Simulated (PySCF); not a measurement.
Gas-phase reaction: TaF₅ + 4 FO ⇌ TaOF₃ + 3 F₂O

Method: PySCF energies plus ideal-gas RRHO corrections (1 bar). † marks an energy on the PBE0/def2-TZVP geometry and frequencies. CCSD(T) freezes the core. Open shells (unrestricted): FO (multiplicity 2, electronic degeneracy 4); the rest are closed-shell singlets. Spin-orbit splitting is ignored; it lowers the true energy and changes the entropy of FO. B3LYP is the form with VWN-RPA correlation. Ta: scalar-relativistic def2 core potential, no spin-orbit coupling. TaOF₃: computed as isolated molecules; such fragments, hydroxides, amides, oligomers or adducts are transient or little studied in the gas. CCSD(T) isn't extrapolated to the basis-set limit; its ΔH°(298 K) is 165.8 kJ in def2-SVP and 113.6 kJ in def2-TZVPP. The harmonic model lacks anharmonicity and excited electronic states, which grow with temperature; levels with a mode under 35 cm⁻¹ are left out. Soft modes under 120 cm⁻¹ make the harmonic entropy rough for TaF₅. Warning, large T1 diagnostic: TaOF₃ (CCSD(T)/def2-SVP†).

```csv
level,"ΔE electronic, kJ","ΔH°(298 K), kJ","ΔS°(298 K), J/K","ΔG°(2000 K), kJ"
B3LYP/def2-TZVP†,126,132,-153,454
CCSD(T)/def2-SVP†,159,166,-153,487
CCSD(T)/def2-TZVPP†,107,114,-153,435
PBE0/def2-SVP†,155,161,-153,483
ωB97M-V/def2-TZVP†,108,114,-153,435
```
ΔH° is lowest at CCSD(T)/def2-TZVPP† and highest at CCSD(T)/def2-SVP†. No reference value is set beside these.
